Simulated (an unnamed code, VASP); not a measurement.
## C (Diamond): VASP beside the unnamed code

Wanted: the spread between two codes on one cell, functional and k mesh. The cell comes out of the VASP series on this material, whose earlier steps may have relaxed, scaled or displaced it; both programs get it as it stands.

Program: the unnamed code. Level of theory: plane waves, with VASP 6.6.1 beside it; zone-centre phonons at r2SCAN. Results are calculated unless marked as measured.

### 1. Starting point

The structure is cubic, space group Fd-3m (No. 227). Conventional cell: a = 3.563 Å, b = 3.563 Å, c = 3.563 Å, α = 90.00°, β = 90.00°, γ = 90.00°. Nearest to C lie 4 C at 1.54 Å.

Structure file:

```xyz
2
Lattice="0.0000 1.7816 1.7816 1.7816 0.0000 1.7816 1.7816 1.7816 0.0000" Properties=species:S:1:pos:R:3 pbc="T T T"
C     0.0000    0.0000    0.0000
C     0.8908    0.8908    0.8908
```

### 2. VASP: zone-centre phonons, r2SCAN

Second derivatives magnify differences that forces hide, and they need a tight electronic threshold.

Lines of VASP's logs that name or quote its potential files are left out.

INCAR

```
SYSTEM = C
PREC = Accurate
ENCUT = 520
EDIFF = 1E-08
NELM = 100
ISMEAR = 0
SIGMA = 0.05
LREAL = .FALSE.
ALGO = Normal
METAGGA = R2SCAN
LASPH = .TRUE.
NBANDS = 10
LORBIT = 11
LWAVE = .FALSE.
LCHARG = .FALSE.
KPAR = 2
IBRION = 6
NFREE = 2
POTIM = 0.015
ISIF = 2
NSW = 1
```

POSCAR

```
C
1.0
    0.0000000000      1.7815621285      1.7815621285
    1.7815621285      0.0000000000      1.7815621285
    1.7815621285      1.7815621285      0.0000000000
C
2
Direct
    0.0000000000      0.0000000000      0.0000000000
    0.2500000000      0.2500000000      0.2500000000
```

KPOINTS

```
Automatic mesh
0
Gamma
9 9 9
0 0 0
```

The projector-augmented-wave data sets are C (PBE family, release 64).

Started as:

```sh
mpirun -np 2 vasp_std
```

Numbers of over 12 decimals in the logs are rounded to 6 here.

The log of the run:

```text
[banner, memory and clock lines left out]
running    2 mpi-ranks, on    1 nodes
 distrk:  each k-point on    1 cores,    2 groups
 distr:  one band on    1 cores,    1 groups

 POSCAR found type information on POSCAR C
 POSCAR found :  1 types and       2 ions
|                                                                             |
|               ----> ADVICE to this user running VASP <----                  |
|                                                                             |
|     You enforced a specific xc type in the INCAR file but a different       |
|     [... a line on the potential file left out ...]
|     I HOPE YOU KNOW WHAT YOU ARE DOING!                                     |
|                                                                             |

 LDA part: xc-table for (None), standard interpolation
 POSCAR, INCAR and KPOINTS ok, starting setup
 FFT: planning ... GRIDC
 FFT: planning ... GRID_SOFT
 FFT: planning ... GRID
 WAVECAR not read
 entering main loop
       N       E                     dE             d eps       ncg     rms          rms(c)
DAV:   1    -0.323780186333E+01   -0.32378E+01   -0.50002E+03   732   0.818E+02
DAV:   2    -0.216026316273E+02   -0.18365E+02   -0.17879E+02   974   0.126E+02
DAV:   3    -0.219482759577E+02   -0.34564E+00   -0.34487E+00   804   0.134E+01
DAV:   4    -0.219489471092E+02   -0.67115E-03   -0.67113E-03   784   0.719E-01
DAV:   5    -0.219489479543E+02   -0.84503E-06   -0.84506E-06   786   0.238E-02    0.515E+00
DAV:   6    -0.197536477473E+02    0.21953E+01   -0.26567E-01   776   0.405E+00    0.386E+00
DAV:   7    -0.196558343126E+02    0.97813E-01   -0.26002E-01   742   0.393E+00    0.766E-01
DAV:   8    -0.196567398389E+02   -0.90553E-03   -0.36640E-03   784   0.569E-01    0.401E-01
DAV:   9    -0.196570974964E+02   -0.35766E-03   -0.15448E-04   756   0.155E-01    0.125E-02
DAV:  10    -0.196570977936E+02   -0.29716E-06   -0.28565E-06   826   0.148E-02    0.698E-03
DAV:  11    -0.196570979750E+02   -0.18146E-06   -0.73338E-07   770   0.827E-03    0.573E-04
DAV:  12    -0.196570979355E+02    0.39576E-07   -0.82089E-09   612   0.759E-04    0.488E-04
DAV:  13    -0.196570979345E+02    0.99442E-09   -0.19997E-10   378   0.159E-04
   1 F= -.19657098E+02 E0= -.19657098E+02  d E =-.118831E-21
 Found     1 degrees of freedom:
 Finite differences POTIM= 0.01500 DOF=   1
 bond charge predicted
       N       E                     dE             d eps       ncg     rms          rms(c)
DAV:   1    -0.196521257056E+02    0.49722E-02   -0.50241E-01  2500   0.574E+00    0.119E-01
DAV:   2    -0.196527867385E+02   -0.66103E-03   -0.31792E-03  2892   0.555E-01    0.748E-02
DAV:   3    -0.196527474852E+02    0.39253E-04   -0.24042E-04  2708   0.128E-01    0.724E-03
DAV:   4    -0.196527467829E+02    0.70231E-06   -0.10131E-05  2806   0.316E-02    0.441E-03
DAV:   5    -0.196527465665E+02    0.21640E-06   -0.14045E-06  2678   0.974E-03    0.325E-04
DAV:   6    -0.196527465645E+02    0.20380E-08   -0.60208E-08  2792   0.228E-03
   2 F= -.19652747E+02 E0= -.19652747E+02  d E =-.455721E-16
 Finite differences progress:
  Degree of freedom:   1/  1
  Displacement:        1/  2
  Total:               1/  2
 bond charge predicted
       N       E                     dE             d eps       ncg     rms          rms(c)
DAV:   1    -0.196507344575E+02    0.20121E-02   -0.12833E+00  2516   0.868E+00    0.237E-01
DAV:   2    -0.196529084805E+02   -0.21740E-02   -0.80287E-03  2826   0.851E-01    0.149E-01
DAV:   3    -0.196527499452E+02    0.15854E-03   -0.95859E-04  2700   0.255E-01    0.144E-02
DAV:   4    -0.196527473272E+02    0.26181E-05   -0.39190E-05  2786   0.615E-02    0.868E-03
DAV:   5    -0.196527465464E+02    0.78075E-06   -0.52305E-06  2696   0.187E-02    0.625E-04
DAV:   6    -0.196527465837E+02   -0.37264E-07   -0.21873E-07  2826   0.429E-03    0.397E-04
DAV:   7    -0.196527465779E+02    0.57297E-08   -0.47870E-09  1612   0.685E-04
   3 F= -.19652747E+02 E0= -.19652747E+02  d E =-.456313E-16
 Finite differences progress:
  Degree of freedom:   1/  1
  Displacement:        2/  2
  Total:               2/  2
```

Hardware: 2 MPI ranks of Intel Xeon Platinum 8259CL at 2.50GHz (Skylake/Cascade Lake), shared host.

From OUTCAR (step 2):

```text
ion  position               nearest neighbor table
   1  0.000  0.000  0.000-   2 1.54   2 1.54   2 1.54   2 1.54
   2  0.250  0.250  0.250-   1 1.54   1 1.54   1 1.54   1 1.54

  LATTYP: Found a face centered cubic cell.
 ALAT       =     3.5631242570

 Subroutine GETGRP returns: Found 48 space group operations
 (whereof 24 operations were pure point group operations)

The static configuration has the point symmetry T_d .
 The point group associated with its full space group is O_h .

 Found     35 irreducible k-points:

   k-points           NKPTS =     35   k-points in BZ     NKDIM =     35   number of bands    NBANDS=     10

   dimension x,y,z NGX =    20 NGY =   20 NGZ =   20
   dimension x,y,z NGXF=    40 NGYF=   40 NGZF=   40

   ENCUT  =  520.0 eV  38.22 Ry    6.18 a.u.   4.68  4.68  4.68*2*pi/ulx,y,z

   NELECT =       8.0000    total number of electrons

 k-points in reciprocal lattice and weights: Automatic mesh
   0.00000000  0.00000000  0.00000000       0.001
   0.11111111  0.00000000  0.00000000       0.011
   0.22222222  0.00000000  0.00000000       0.011
   0.33333333  0.00000000  0.00000000       0.011
   0.44444444  0.00000000  0.00000000       0.011
   0.11111111  0.11111111  0.00000000       0.008
   0.22222222  0.11111111  0.00000000       0.033
   0.33333333  0.11111111  0.00000000       0.033
   0.44444444  0.11111111  0.00000000       0.033
[...]
-0.33333333  0.44444444  0.11111111       0.033
  -0.33333333  0.44444444  0.22222222       0.033

 average (electrostatic) potential at core
       1 -47.4026       2 -47.4026

 E-fermi :  10.2632

 k-point     1 :       0.0000    0.0000    0.0000
  band No.  band energies     occupation
      1     -12.9809      2.00000
      2       9.5133      2.00000
      3       9.7606      2.00000
      4      10.0011      2.00000
      5      15.3906      0.00000
      6      15.5969      0.00000
      7      15.8143      0.00000
      8      23.6473      0.00000
      9      30.1908      0.00000
    ...

 k-point     2 :       0.1111    0.0000    0.0000
  band No.  band energies     occupation
      1     -12.6231      2.00000
      2       7.7093      2.00000
      3       8.9727      2.00000
      4       9.2762      2.00000
      5      16.2338      0.00000
      6      16.5438      0.00000
      7      16.7273      0.00000
      8      23.9947      0.00000
      9      30.7788      0.00000
    ...

 k-point     3 :       0.2222    0.0000    0.0000
  band No.  band energies     occupation
      1     -11.5594      2.00000
      2       3.8024      2.00000
      3       7.9638      2.00000
      4       8.2345      2.00000
      5      17.4968      0.00000
      6      17.8538      0.00000
      7      18.0554      0.00000
      8      24.9224      0.00000
      9      31.6414      0.00000
    ...

  Total        0.0053760      0.0092572      0.0092572      0.0000000     -0.0362447      0.0000000
  in kB        0.7616228      1.3114629      1.3114629      0.0000000     -5.1347861      0.0000000
  external PRESSURE =       1.1281829 kB  Pullay stress =       0.0000000 kB

  energy-cutoff  :      520.00
  volume of cell :       11.31
      direct lattice vectors                 reciprocal lattice vectors
     0.000000000  1.781562129  1.781562129    -0.280652576  0.280652576  0.280652576
     1.781562129  0.000000000  1.781562129     0.280652576 -0.280652576  0.280652576
     1.781562129  1.781562129  0.000000000     0.280652576  0.280652576 -0.280652576

 POSITION                                       TOTAL-FORCE (eV/Angst)
 -----------------------------------------------------------------------------------
     -0.01500      0.00000      0.00000         0.580079      0.000000      0.000000
      0.89078      0.89078      0.89078        -0.580079      0.000000      0.000000
 -----------------------------------------------------------------------------------
    total drift:                               -0.000011     -0.000000     -0.000000

  FREE ENERGIE OF THE ION-ELECTRON SYSTEM (eV)
  ---------------------------------------------------
  free  energy   TOTEN  =       -19.6527465779 eV

  energy  without entropy=      -19.6527465779  energy(sigma->0) =      -19.65274658

 Eigenvectors and eigenvalues of the dynamical matrix
 ----------------------------------------------------

   1 f  =   39.670219 THz   249.255337 2PiTHz 1323.256069 cm-1   164.062769 meV
             X         Y         Z           dx          dy          dz
      0.000000  0.000000  0.000000     0.000000   -0.707107    0.000000
      0.890781  0.890781  0.890781     0.000000    0.707107    0.000000

   2 f  =   39.670219 THz   249.255337 2PiTHz 1323.256069 cm-1   164.062769 meV
             X         Y         Z           dx          dy          dz
      0.000000  0.000000  0.000000    -0.707107    0.000000    0.000000
      0.890781  0.890781  0.890781     0.707107    0.000000    0.000000

   3 f  =   39.670219 THz   249.255337 2PiTHz 1323.256069 cm-1   164.062769 meV
             X         Y         Z           dx          dy          dz
      0.000000  0.000000  0.000000     0.000000    0.000000   -0.707107
      0.890781  0.890781  0.890781     0.000000    0.000000    0.707107

   4 f  =    0.000000 THz     0.000000 2PiTHz    0.000000 cm-1     0.000000 meV
             X         Y         Z           dx          dy          dz
      0.000000  0.000000  0.000000     0.707107    0.000000    0.000000
      0.890781  0.890781  0.890781     0.707107    0.000000    0.000000

   5 f  =    0.000000 THz     0.000000 2PiTHz    0.000000 cm-1     0.000000 meV
             X         Y         Z           dx          dy          dz
      0.000000  0.000000  0.000000     0.000000    0.707107    0.000000
      0.890781  0.890781  0.890781     0.000000    0.707107    0.000000

   6 f  =    0.000000 THz     0.000000 2PiTHz    0.000000 cm-1     0.000000 meV
             X         Y         Z           dx          dy          dz
      0.000000  0.000000  0.000000     0.000000    0.000000    0.707107
      0.890781  0.890781  0.890781     0.000000    0.000000    0.707107

 ELASTIC MODULI CONTR FROM IONIC RELAXATION (kBar)
 Direction    XX          YY          ZZ          XY          YZ          ZX
 --------------------------------------------------------------------------------
 XX          -0.0000      0.0000      0.0000      0.0000     -0.0000      0.0000
 YY           0.0000     -0.0000      0.0000      0.0000      0.0000     -0.0000
 ZZ           0.0000      0.0000     -0.0000     -0.0000      0.0000      0.0000
 XY           0.0000      0.0000     -0.0000    -21.4191      0.0000      0.0000
 YZ          -0.0000      0.0000      0.0000      0.0000    -21.4191      0.0000
 ZX           0.0000     -0.0000      0.0000      0.0000      0.0000    -21.4191
 --------------------------------------------------------------------------------

 total charge
# of ion       s       p       d       tot
------------------------------------------
    1        0.845   1.741   0.000   2.587
    2        0.845   1.741   0.000   2.587
--------------------------------------------------
tot          1.691   3.483   0.000   5.174

[... 3 further parts left out ...]
```

The last energy, forces, stress and levels in OUTCAR belong to the last displaced cell, not to the cell of POSCAR. The PAW data sets were made with PBE, which is usual practice but a small mismatch for other functionals.

### 3. The unnamed code: zone-centre phonons, r2SCAN

The unnamed code runs on its default PAW (the set named soft_2) files.

The same cell, functional, mesh and smearing now go to the unnamed code, which takes its cutoff from its data sets.

input.yaml

```yaml
crystal:
  lattice:
    - [0.0, 1.7815621285, 1.7815621285]
    - [1.7815621285, 0.0, 1.7815621285]
    - [1.7815621285, 1.7815621285, 0.0]
  atoms:
    - { symbol: C, position: [0.0, 0.0, 0.0] }
    - { symbol: C, position: [0.25, 0.25, 0.25] }
hamiltonian:
  xc: r2scan
  pseudopotentials: { kind: paw }
kpoints:
  mp_grid: { grid: [9, 9, 9] }
scf:
  occupations: { method: gaussian, width: 0.05 }
phonons:
  method: dfpt
  qpoints: [[0, 0, 0]]
```

Started as:

```sh
dft run input.yaml --threads 4 --pin off --max-ram 9216MiB --backend cpu --events-out ev --progress --plain --runs-dir out
```

The log of the run:

```text
Engine: dft, aarch64-unknown-linux-gnu
Pseudopotentials: kind: paw
Pseudopotential: C, paw, valence charge 4, recommended cutoff 500 eV (meta_gga), C.paw
Functional definition: r2SCAN
  parameter k0 = 0.174
  parameter k1 = 0.065
  parameter a1 = 4.9479
  exchange = r2scan_x(k0 = k0, k1 = k1, a1 = a1)
  correlation = r2scan_c
Crystal: 2 atoms, lattice volume = 11.309 Å³
Basis set: ecut = 500 eV, 283 PW (Γ), exchange–correlation on 100×100×100 points (125 copies of the dense FFT grid, shifted against one another)
Bands: 8, of which v1, the nominal top of the filled ones, is band 4 counted from 1 (3 counted from 0)
Symmetry: 48 space group operations
k-points: 125 of 729 (irreducible under 4 space group operations, time reversal used)
Non-local potential: C, projectors of the file, l = 0: 2, l = 1: 2, l = 2: 1
PAW form: soft (Blöchl's): semilocal exchange-correlation on the pseudo side does not see the compensation charge
PAW frozen core: C, regenerated for the run's functional (the file was generated under x = pbe(κ = 0.804, μ = 0.219515), c = pbe(β = 0.066725))
PAW one-centre angular grid: C, 302 points (default); XC on 239 of its mesh's 2573 points in the sphere
Initial density: superposition of atomic densities (neutral atoms: chi_scale 0, normalization atom), corrected by the library's trained network
Initial wavefunctions: pseudopotential atomic-orbital guess
Functional: x = r2scan, c = r2scan; τ floored in thin density (d = 2e-4 eV/Å³)
SCF iter   1: F=—  HF=-503.055077 eV  |F-HF|=—  |Δ(HF+E_count)|=         —  Δρ=8.84e-3  dr2=2.38e-3  dr2_τ=3.85e-1  ethr=1.77e-3  ⟨swp⟩=5.1  Hψ=6699  notcnv=0
preconditioner: auto → none  [insulator: Δε(μ)=4.324 eV  Ē_g=20.830 eV  σ=0.050 eV  W_gap=1.00  n_scr=0 (ndim 8)  ℏωp=31.2 eV  f_vac=0.000  D(μ)=0.00/eV (n_scr^D=0)  ε∞_Penn≈3.2]
SCF iter   2: F=—  HF=-503.111112 eV  |F-HF|=—  |Δ(HF+E_count)|=   5.60e-2  Δρ=5.58e-3  dr2=9.72e-4  dr2_τ=5.77e-5  ethr=2.97e-5  ⟨swp⟩=2.0  Hψ=3000  notcnv=0
SCF iter   3: F=—  HF=-503.111137 eV  |F-HF|=—  |Δ(HF+E_count)|=   2.53e-5  Δρ=1.88e-3  dr2=1.19e-4  dr2_τ=1.64e-5  ethr=1.22e-5  ⟨swp⟩=2.0  Hψ=1445  notcnv=0
SCF iter   4: F=—  HF=-503.111170 eV  |F-HF|=—  |Δ(HF+E_count)|=   3.30e-5  Δρ=3.85e-4  dr2=4.96e-6  dr2_τ=3.18e-7  ethr=1.49e-6  ⟨swp⟩=1.4  Hψ=1124  notcnv=0
SCF iter   5: F=—  HF=-503.111173 eV  |F-HF|=—  |Δ(HF+E_count)|=   3.15e-6  Δρ=9.20e-5  dr2=2.88e-7  dr2_τ=3.09e-8  ethr=6.21e-8  ⟨swp⟩=1.5  Hψ=1152  notcnv=0
SCF iter   6: F=—  HF=-503.111173 eV  |F-HF|=—  |Δ(HF+E_count)|=   4.24e-7  Δρ=5.34e-6  dr2=9.15e-10  dr2_τ=1.40e-10  ethr=3.59e-9  ⟨swp⟩=2.2  Hψ=1493  notcnv=0
SCF iter   7: F=-503.111173 eV  HF=-503.111173 eV  |F-HF|=5.12e-12  |Δ(HF+E_count)|=  8.78e-10  Δρ=4.55e-7  dr2=6.62e-12  dr2_τ=9.99e-13  ethr=1.00e-12  ⟨swp⟩=4.3  Hψ=4571  notcnv=0
SCF 1 converged in 7 iterations: F = -503.111173 eV  dr2 = 6.62e-12
  greatest PAW one-centre occupation: 0.659 electrons in one spin orbital (limit 2), on the C atom at site 1 (counted from 0), in its partial waves of l = 0
DFPT response loops at Γ: preconditioner auto → none (the input reference at scf.mixing.eps_inf says where Resta's filter doesn't serve); β = 0.50; Broyden in place of MSR1
SCF converged after 7 iterations
Free energy (F): -503.111173 eV
Harris-Foulkes:  -503.111173 eV  (|F-HF|=5.12e-12)
Internal energy: -503.111173 eV  (E = F + TS)
E sigma→0 (E₀):  -503.111173 eV
Fermi energy:    15.533196 eV
--- Per-component energies (eV) ---
  E_band       = 30.553991
  E_kinetic    = 184.352346
  E_local      = -120.923639  (includes V_loc(G=0)·N_el)
  E_nonlocal   = 52.556396
  E_hartree    = 26.638355
  E_xc         = -95.916973
  E_vxc        = -132.544442  (∫ρ·V_xc dr)
  E_paw        = -201.453656  (= ΣΔE_a)
  E_vpaw       = -13.157466  (= ΣTr[D̂ρ^β])
  E_aug_tail   = 0.000008  (compensation charges beyond the density's cutoff)
  E_vtau       = 6.994083  (kinetic-family band-sum trace: ∫τ·v_τ [+ j·A + Jᵃ·Aᵃ] dr)
  E_ewald      = -348.314463
  E_core_change = -0.049547  (= ΣΔE_core)
  E_smearing   = -0.000000  (= −TS)
  E_closure    = 0.000000  (closes the sum)
  Σ components = -503.111173   (vs F -503.111173, Δ=0.00e0)
--- Band table (eV; the first three rows and the last of 125) ---
  k-point 0: bands = ["-9.3713", "13.3436", "13.3436", "13.3436", "19.2323", "19.2323", "19.2323", "27.1896"]
  k-point 1: bands = ["-9.0140", "11.2090", "12.7730", "12.7730", "19.9838", "19.9838", "20.3968", "27.5524"]
  k-point 2: bands = ["-7.9510", "7.3429", "11.7301", "11.7301", "21.3068", "21.3068", "21.6651", "28.5253"]
  k-point 124: bands = ["-3.4700", "3.1976", "4.7104", "8.5401", "22.5067", "23.5712", "26.7556", "28.5075"]
--- Phonons (Γ-DFPT): 1 representative perturbation + reference, on 125 of 729 k-points (Σ response iterations 5) ---
  k mesh reduced under 4 symmetry operations, with k and −k counted as one. Each operation leaves every solved perturbation unchanged. A smaller set is not considered because the functional reads the kinetic-energy density
  ASR residual: 3.040e-4 → 0.000e0 eV/Å²; symmetrization residual: 4.263e-14 eV/Å²
  ASR residual per site (eV/Å²): 3.04e-4 3.04e-4
  Γ frequencies (cm⁻¹): 0.00 0.00 0.00 1320.97 1320.97 1320.97
  non-analytic LO–TO correction: not included (Born effective charges unavailable; polar crystals: no LO–TO splitting at Γ)
--- Phonons (arbitrary-q DFPT): 1 explicit q-point ---
  q = [0, 0, 0] (of the zone-centre solve; hermiticity 4.49e-16, symmetrization 7.38e-16): 0.00 0.00 0.00 1320.97 1320.97 1320.97
  sum rule: each row above includes the acoustic sum rule's correction from the zone centre's row sums; it moved no ω² by more than (2.62 cm⁻¹)²
```

Run time: 2.9 s. Hardware: 4 threads of Arm Neoverse N1, shared host; peak memory 0.48 GiB; 10 s of CPU time.

The column dr2 measures how far the density is from self-consistency, as an energy; F and HF (Harris–Foulkes) agree once it is small.

### 4. Differences

Known differences besides the PAW data sets themselves: VASP keeps PBE cores, the unnamed code makes them for the functional; the cutoff is 500 eV in the unnamed code and 520 eV in VASP; VASP uses finite displacements, the unnamed code perturbation theory. Total energies have different zeros and are not compared.

Both answers:

| quantity | unnamed code | VASP | difference |
| --- | --- | --- | --- |
| mode 4 to 6 (cm⁻¹) | 1321.0 | 1323.3 | -0.17 % |

### 5. Looking for the cause

An all-electron run, which needs no data sets, serves as referee.

| run | difference in mode 4 to 6 (%) |
| --- | --- |
| as above | -0.17 |
| unnamed code's all-electron LAPW method | -0.25 |

The further unnamed-code run took 8.8 s on 4 threads of Arm Neoverse N1, shared host.

### 6. Summary of results

* difference in mode 4 to 6 (zone-centre phonons, r2SCAN): -0.17 %

In words: The difference in mode 4 to 6 is -0.17 % (zone-centre phonons, r2SCAN), within the 3 % picked in this series as the mark of a large difference. For zone-centre phonons, r2SCAN: no further run halves the difference in mode 4 to 6; only the unnamed code's side was varied. The all-electron run, which needs no data set, lies 0.25 % from VASP and 0.073 % from the unnamed code's PAW result, so it sides with the unnamed code. Differences of this kind measure data sets and numerical settings, not the functional's error against experiment.

[Lines on the potential files, build, host, timing and source positions are cut from VASP's logs without a mark.]

[Logs are printed without paths, hosts, clocks, repeated set-up lines and the standing remarks that a program may print on its own settings, such as how far it seeks lower states.]

[Hosts, paths, dates, database ids (printed as entryN), source tags and the programs' standing remarks are cut or masked in the printed files.]
